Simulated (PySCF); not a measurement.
Gas-phase reaction: GeS + 4 GeF4 = 5 GeF3 + SF

Method: PySCF energies plus ideal-gas RRHO corrections (1 bar). † marks an energy on the PBE0/def2-TZVP geometry and frequencies; other levels use their own. Open shells (unrestricted): GeF3 (multiplicity 2), SF (multiplicity 2); the rest are closed-shell singlets. Spin-orbit splitting is ignored; it lowers the true energy and changes the entropy of SF. Ge: all electrons, no relativistic terms. GeF3: computed as isolated molecules; such fragments, hydroxides, amides, oligomers or adducts are transient or little studied in the gas.

PBE/def2-TZVP† gives ΔH°(298 K) = 829 kJ.

What do PBE/def2-SVP, PBE0/def2-QZVP†, PBE0/def2-TZVP give?

PBE/def2-SVP: 863 kJ; PBE0/def2-QZVP†: 887 kJ; PBE0/def2-TZVP: 889 kJ. For scale, ΔH°(298 K) is 829 kJ at this level, 918 kJ at ωB97M-V/def2-TZVP†, and runs from 382 to 1038 kJ over the 20 levels computed.
